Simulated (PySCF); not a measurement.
Gas-phase reaction: InH3 + C4H8 (cis-2-butene) → InCH3 + C3H8

Energies from PySCF, thermal terms from the rigid-rotor harmonic-oscillator model, ideal gas at 1 bar. S°(298 K) at PBE0/def2-TZVP differs from the NASA 1993 table for C4H8 (cis-2-butene) (-6 J/mol/K); whether the harmonic model or the table's entry is off was not settled. † marks an energy on the PBE0/def2-TZVP geometry and frequencies. MP2 freezes the core. All species are closed-shell singlets. B3LYP is the form with VWN-RPA correlation. In: scalar-relativistic def2 core potential, no spin-orbit coupling. InH3, InCH3: computed as isolated molecules; such fragments, hydroxides, amides, oligomers or adducts are transient or little studied in the gas. MP2 isn't extrapolated to the basis-set limit; its ΔH°(298 K) is -133.5 kJ in def2-SVP and -156.0 kJ in def2-TZVPP. The harmonic model lacks anharmonicity and excited electronic states, which grow with temperature; levels with a mode under 35 cm⁻¹ are left out. Internal rotation in C4H8 (cis-2-butene), C3H8 is treated as a harmonic vibration of one conformer, which makes the entropy rough.

ΔH° and ΔS° at 298 K: B3LYP/def2-TZVP† -145 kJ, 3 J/K; BLYP/def2-TZVP† -146 kJ, 3 J/K; MP2/def2-SVP† -134 kJ, 3 J/K; PBE/def2-TZVP† -142 kJ, 3 J/K; PBE0/def2-QZVP† -143 kJ, 3 J/K.

Problem. With the heat capacities included, give log10 K (1 bar) at 500, 1200, 1400, 2000, 2500 K from B3LYP/def2-TZVP†, BLYP/def2-TZVP†, MP2/def2-SVP†, PBE/def2-TZVP†, PBE0/def2-QZVP†.

Solution. 
```csv
T (K),B3LYP/def2-TZVP†,BLYP/def2-TZVP†,MP2/def2-SVP†,PBE/def2-TZVP†,PBE0/def2-QZVP†
500,15.3,15.4,14.0,15.0,15.0
1200,6.1,6.2,5.6,6.0,6.0
1400,5.1,5.2,4.7,5.0,5.0
2000,3.3,3.4,3.0,3.3,3.3
2500,2.5,2.5,2.2,2.4,2.4
```
